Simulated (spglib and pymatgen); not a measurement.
Film: NaY(Pd3O4)2, Pm-3 (No. 200), a = b = c = 5.8318 Å, α = β = γ = 90.00°.

Substrate: AlN, P6₃mc (No. 186), a = b = 3.1286 Å, c = 5.0170 Å, α = β = 90.00°, γ = 120.00°; face (001).

Find a small coincidence cell for low-index faces of NaY(Pd3O4)2 on AlN (001), and its misfit.

Several could match; the one computed here: lattice matching after Zur and McGill, cells up to 250 Å², about 3 % in length and 1 % in angle, strain as put on the film; geometry alone, chemistry at the interface ignored.

| film face | film meshes | substrate meshes | area (Å²) | side 1 (Å) | side 2 (Å) | angle (°) | strain 1 (%) | strain 2 (%) |
|---|---|---|---|---|---|---|---|---|
| (001) | none | – | – | – | – | – | – | – |
| (110) | 5 | 28 | 237.3 | 8.28 | 28.67 | 90.0 | +0.4 | -1.7 |
| (111) | 1 | 7 | 59.3 | 8.28 | 8.28 | 60.0 | +0.4 | +0.4 |
| (211) | none | – | – | – | – | – | – | – |

AlN: Coordinates from mp-661 of the Materials Project (computed, not measured).

The structure is the DFT-relaxed one (GGA, GGA+U or r2SCAN) of Materials Project entry mp-1209918. Analysis: spglib and pymatgen, 0.01 Å.
